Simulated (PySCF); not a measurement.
Si(H)2(vinyl)2 (C4H8Si), SMILES C(=C)[SiH2]C=C. Atoms are numbered in the order given.

```xyz
13

Si     0.0000     0.0000     0.6639
C     -1.4740     0.4662    -0.3945
C     -2.6437    -0.1825    -0.3446
C      1.4740    -0.4662    -0.3945
C      2.6437     0.1825    -0.3446
H     -0.4190    -1.1453     1.5284
H      0.4190     1.1453     1.5284
H     -1.3775     1.3037    -1.0996
H     -3.4953     0.0972    -0.9771
H     -2.8046    -1.0280     0.3360
H      1.3775    -1.3037    -1.0996
H      3.4953    -0.0972    -0.9771
H      2.8046     1.0280     0.3360
```
Charge 0, spin multiplicity 1.

The structure is a stationary point at ωB97X-D3(BJ)/def2-SVP. The values are those of a single conformer.

Computed with PBE/def2-TZVP run with PySCF.

ESP charges are fitted to the potential on shells at 1.4 to 2.0 van der Waals radii. Atomic charges (e):

| atom | meta-Löwdin | ESP fit | Löwdin | IAO |
|---|---|---|---|---|
| Si1 | 0.58 | 0.24 | 0.31 | 0.73 |
| C2 | -0.34 | -0.18 | -0.31 | -0.42 |
| C3 | -0.22 | -0.38 | -0.21 | -0.28 |
| C4 | -0.34 | -0.18 | -0.31 | -0.42 |
| C5 | -0.22 | -0.38 | -0.21 | -0.28 |
| H6 | -0.09 | -0.06 | -0.02 | -0.12 |
| H7 | -0.09 | -0.06 | -0.02 | -0.12 |
| H8 | 0.12 | 0.15 | 0.14 | 0.15 |
| H9 | 0.12 | 0.17 | 0.12 | 0.15 |
| H10 | 0.12 | 0.18 | 0.12 | 0.15 |
| H11 | 0.12 | 0.15 | 0.14 | 0.15 |
| H12 | 0.12 | 0.17 | 0.12 | 0.15 |
| H13 | 0.12 | 0.18 | 0.12 | 0.15 |

Computed Mayer and Wiberg (Löwdin basis) orders of the bonds:
| bond | Mayer | Wiberg |
|---|---|---|
| Si1–C2 | 1.00 | 1.12 |
| C2–C3 | 1.93 | 2.22 |
| Si1–C4 | 1.00 | 1.12 |
| C4–C5 | 1.93 | 2.22 |
| Si1–H6 | 0.93 | 0.90 |
| Si1–H7 | 0.93 | 0.90 |
| C2–H8 | 0.92 | 0.84 |
| C3–H9 | 0.94 | 0.89 |
| C3–H10 | 0.94 | 0.89 |
| C4–H11 | 0.92 | 0.84 |
| C5–H12 | 0.94 | 0.89 |
| C5–H13 | 0.94 | 0.89 |
